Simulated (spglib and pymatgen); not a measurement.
# Na4Eu2SiAs4 structure problem

```
Na4Eu2SiAs4
1.0
    4.73531    -8.16891     0.00000
    4.73531     8.16891     0.00000
   -0.17244     0.00000     7.30528
Na Eu Si As
8 4 2 8
Direct
  0.94490   0.47490   0.61640
  0.47490   0.94490   0.11640
  0.72320   0.86520   0.82590
  0.86520   0.72320   0.32590
  0.13330   0.28570   0.78000
  0.28570   0.13330   0.28000
  0.13980   0.84900   0.79680
  0.84900   0.13980   0.29680
  0.52710   0.04790   0.61860
  0.04790   0.52710   0.11860
  0.52890   0.48170   0.62180
  0.48170   0.52890   0.12180
  0.32910   0.66250   0.50240
  0.66250   0.32910   0.00240
  0.33610   0.66110   0.83350
  0.66110   0.33610   0.33350
  0.38560   0.19620   0.88990
  0.19620   0.38560   0.38990
  0.80710   0.61390   0.91290
  0.61390   0.80710   0.41290
  0.80810   0.19890   0.90280
  0.19890   0.80810   0.40280
```

Problem. Give the reciprocal lattice vectors (with 2π) and the volume of the Brillouin zone.

Solution. rows in 1/Å:
```
 0.6634  -0.3846   0.0157
 0.6634   0.3846   0.0157
 0.0000   0.0000   0.8601
```

Zone volume 0.4389 Å⁻³.

Problem. How many irreducible k-points remain of a Γ-centred 3×3×3 mesh, with time reversal?

Solution. 10 of 27.

The structure is the DFT-relaxed one (GGA, GGA+U or r2SCAN) of Materials Project entry mp-1221214. (spglib and pymatgen; tolerance 0.01 Å.)
